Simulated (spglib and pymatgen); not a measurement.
# Nd2Tc2O7: one structure

A powder of Nd2Tc2O7 is cubic.

Simulated powder pattern, Cu Kα, λ = 1.54184 Å (kinematic, ideal powder, no thermal factors, no anomalous dispersion; the 18 strongest lines at most, above 1 %, up to 2θ = 90°):

```
2θ (°)  I/Imax (%)
------  ----------
14.68          2.3
29.61          100
34.32           32
37.51          4.6
45.07          1.8
49.32           47
51.74          1.0
58.58           42
61.46          9.8
72.32          6.7
80.03           17
82.56           14
```

Question: Assign Miller indices and find the cell.

Answer: With 1/d² = (h² + k² + l²)/a², the values of sin²θ stand in the ratios 3 : 12 : 16 : 19 : 27 : 32 : 35 : 44 : 48 : 64 : 76 : 80. Centring F, a = b = c = 10.452 Å, α = β = γ = 90.00°. Lines: 14.68° (111), 29.61° (222), 34.32° (400), 37.51° (331), 45.07° (511)+(333), 49.32° (440), 51.74° (531), 58.58° (622), 61.46° (444), 72.32° (800), 80.03° (662), 82.56° (840). The structure behind the pattern has space group Fd-3m, origin choice 1 (No. 227); the lines alone need not fix it.

Coordinates from mp-1191821 of the Materials Project (computed, not measured). Worked out with spglib and pymatgen to 0.01 Å.
